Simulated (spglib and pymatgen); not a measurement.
Space group Cmcm (No. 63); a = 8.7106 Å, b = 4.9405 Å, c = 4.5849 Å, α = β = γ = 90.00°

```tsv
atom	site	symmetry	x	y	z
Al	4c	m2m	0.0000	0.1775	0.7500
Ag	8g	..m	0.1610	0.3147	0.2500
```

In the conventional cell, repeated periodically, the Al atom at (0.0000, 0.1775, 0.7500) of the first cell is replaced by Sc; no atom relaxes.

Question: Which space group has the crystal after this change?

Answer: Orthorhombic, point group mm2 (order 4, from 8), Pearson symbol oP12. Sites in one of the equivalent settings:

Space group Pmm2 (No. 25); a = 4.5849 Å, b = 8.7106 Å, c = 4.9405 Å, α = β = γ = 90.00°

```json
[
 {"atom": "Sc", "site": "1a", "symmetry": "mm2", "x": "0.0000", "y": "0.0000", "z": "0.1775"},
 {"atom": "Al", "site": "1c", "symmetry": "mm2", "x": "0.5000", "y": "0.0000", "z": "0.8225"},
 {"atom": "Ag", "site": "2g", "symmetry": "m..", "x": "0.0000", "y": "0.3390", "z": "0.1853"},
 {"atom": "Ag", "site": "2h", "symmetry": "m..", "x": "0.5000", "y": "0.1610", "z": "0.3147"},
 {"atom": "Ag", "site": "2h", "symmetry": "m..", "x": "0.5000", "y": "0.3390", "z": "0.8147"},
 {"atom": "Ag", "site": "2g", "symmetry": "m..", "x": "0.0000", "y": "0.1610", "z": "0.6853"},
 {"atom": "Al", "site": "1b", "symmetry": "mm2", "x": "0.0000", "y": "0.5000", "z": "0.6775"},
 {"atom": "Al", "site": "1d", "symmetry": "mm2", "x": "0.5000", "y": "0.5000", "z": "0.3225"}
]
```

The structure is the DFT-relaxed one (GGA, GGA+U or r2SCAN) of Materials Project entry mp-985805. Analysis: spglib and pymatgen, 0.01 Å.
